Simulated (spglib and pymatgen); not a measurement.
Simulated powder pattern, Fe Kα, λ = 1.93735 Å (kinematic, ideal powder, no thermal factors, no anomalous dispersion; the 14 strongest lines at most, above 1 %, up to 2θ = 90°):

```tsv
2θ (°)	I/Imax (%)
30.49	3.8
41.53	24
45.70	37
48.65	100
53.29	32
55.94	22
56.80	8.9
60.18	3.8
62.64	2.2
63.45	11
78.72	5.3
81.64	7.4
84.54	30
86.71	15
```

**Question.** Pick the candidate that matches the pattern.
A. Dy2Si5Rh3, C2/c (No. 15), a = 11.0584 Å, b = 11.7602 Å, c = 5.6530 Å, α = γ = 90.00°, β = 118.11°
B. Dy3(Si3Pd10)2, Fm-3m (No. 225), a = b = c = 12.2198 Å, α = β = γ = 90.00°
C. Dy5Si3C, P6₃/mcm (No. 193), a = b = 8.4643 Å, c = 6.3824 Å, α = β = 90.00°, γ = 120.00°
D. Nd2Si3Pd, P6₃/mmc (No. 194), a = b = 8.2472 Å, c = 8.5215 Å, α = β = 90.00°, γ = 120.00°

**Answer.** B, Dy3(Si3Pd10)2, Fm-3m (No. 225), a = b = c = 12.2198 Å, α = β = γ = 90.00°

Other candidates: Dy2Si5Rh3, DFT-relaxed, Materials Project mp-1188825; Nd2Si3Pd, DFT-relaxed, Materials Project mp-1210018; Dy5Si3C, DFT-relaxed, Materials Project mp-1105665.

Structure: Materials Project mp-1213199, relaxed with DFT. Analysis: spglib and pymatgen, 0.01 Å.
